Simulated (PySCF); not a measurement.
Gas-phase reaction: 4 CH3NH2 = 4 N + C4H10 (n-butane) + 5 H2

Energies from PySCF (xtb for GFN2), thermal terms from the rigid-rotor harmonic-oscillator model, ideal gas at 1 bar. S°(298 K) at PBE0/def2-TZVP differs from the NASA 1993 table for C4H10 (n-butane) (-9 J/mol/K); whether the harmonic model or the table's entry is off was not settled. † marks an energy on the PBE0/def2-TZVP geometry and frequencies; other levels use their own. 6-31G* has spherical d functions here. Open shells (unrestricted): N (multiplicity 4); the rest are closed-shell singlets. GFN2 has no spin-polarisation term. B3LYP is the form with VWN-RPA correlation. The harmonic model lacks anharmonicity and excited electronic states, which grow with temperature; levels with a mode under 35 cm⁻¹ are left out. Internal rotation in CH3NH2, C4H10 (n-butane) is treated as a harmonic vibration of one conformer, which makes the entropy rough.

ΔH° and ΔS° at 298 K: B3LYP/6-31G* 1792 kJ, 606 J/K; BLYP/def2-TZVP† 1900 kJ, 604 J/K; GFN2-xTB 3376 kJ, 612 J/K; HF/6-31G* 784 kJ, 605 J/K; HF/def2-TZVP† 862 kJ, 604 J/K; M06-2X/def2-TZVP† 1843 kJ, 604 J/K.

Q: With the heat capacities included, give log10 K (1 bar) at 500, 800, 1000, 1800, 2000 K from B3LYP/6-31G*, BLYP/def2-TZVP†, GFN2-xTB, HF/6-31G*, HF/def2-TZVP†, M06-2X/def2-TZVP†.

A: 
```tsv
T (K)	B3LYP/6-31G*	BLYP/def2-TZVP†	GFN2-xTB	HF/6-31G*	HF/def2-TZVP†	M06-2X/def2-TZVP†
500	-154.9	-166.3	-320.0	-49.6	-57.8	-160.2
800	-83.4	-90.6	-186.5	-17.5	-22.8	-86.8
1000	-59.3	-65.1	-141.8	-6.6	-10.9	-62.1
1800	-16.3	-19.6	-62.1	13.1	10.5	-18.0
2000	-10.9	-13.9	-52.1	15.6	13.2	-12.4
```
